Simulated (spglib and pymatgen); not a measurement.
Space group P6/mmm (No. 191); a = b = 5.341 Å, c = 4.488 Å, α = β = 90.00°, γ = 120.00°

```tsv
atom	site	symmetry	x	y	z
La	1a	6/mmm	0.0000	0.0000	0.0000
Pd	3g	mmm	0.5000	0.5000	0.5000
Pd	2c	-6m2	0.3333	0.6667	0.0000
```

All Pd atoms are moved by 0.15 Å along [001], the rest is kept.

Problem. Which space group has the crystal after this change?

Solution. Hexagonal, point group 6mm (order 12, from 24), Pearson symbol hP6. Sites in one of the equivalent settings:

Space group P6mm (No. 183); a = b = 5.341 Å, c = 4.488 Å, α = β = 90.00°, γ = 120.00°

```tsv
atom	site	symmetry	x	y	z
La	1a	6mm	0.0000	0.0000	0.0000
Pd	3c	2mm	0.5000	0.5000	0.5334
Pd	2b	3m.	0.3333	0.6667	0.0334
```

The structure is the DFT-relaxed one (GGA, GGA+U or r2SCAN) of Materials Project entry mp-30753. By spglib and pymatgen, symprec 0.01 Å.
